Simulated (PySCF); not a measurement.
BClH4O2SSi. Atoms are numbered in the order given.

```xyz
10

Si     1.2751    -0.6854     0.3712
Cl     1.8478     0.1415    -1.4472
S     -0.2589     0.4699     1.3370
B     -1.6702     0.1696     0.1798
O     -2.8542     0.8190     0.3402
O     -1.5081    -0.7120    -0.8377
H      0.8538    -2.0849     0.1361
H      2.4371    -0.6160     1.2916
H     -2.8741     1.4464     1.0723
H     -2.2880    -0.7778    -1.4053
```

Coordinates come from a B3LYP-D3(BJ)/def2-SVP optimisation. The structure was generated by enumeration, and PubChem lists no compound with its InChIKey, so it may never have been made. The values are those of a single conformer.

Calculation: r2SCAN/def2-TZVP (PySCF).

ESP charges are fitted to the potential on shells at 1.4 to 2.0 van der Waals radii. Atomic charges (e):

```
atom  Löwdin    IAO  ESP fit  meta-Löwdin
----  ------  -----  -------  -----------
Si1    -0.21   0.76     0.16         0.66
Cl2     0.20  -0.32    -0.12        -0.30
S3      0.53  -0.27    -0.26        -0.25
B4     -1.25   0.41     0.53         0.38
O5      0.18  -0.56    -0.63        -0.52
O6      0.19  -0.56    -0.62        -0.52
H7     -0.03  -0.12     0.02        -0.08
H8     -0.04  -0.12     0.02        -0.09
H9      0.21   0.39     0.44         0.37
H10     0.22   0.38     0.47         0.36
```

**Question.** Give the Mayer and Wiberg (Löwdin basis) orders of the bonds. (An estimate is asked for; the answer gives what the named calculation found.)

**Answer.** 
```tsv
bond	Mayer	Wiberg
Si1–Cl2	1.13	1.83
Si1–S3	1.12	1.45
S3–B4	1.15	1.69
B4–O5	1.30	2.01
B4–O6	1.30	2.00
Si1–H7	0.93	0.94
Si1–H8	0.94	0.95
O5–H9	0.87	0.94
O6–H10	0.86	0.93
```
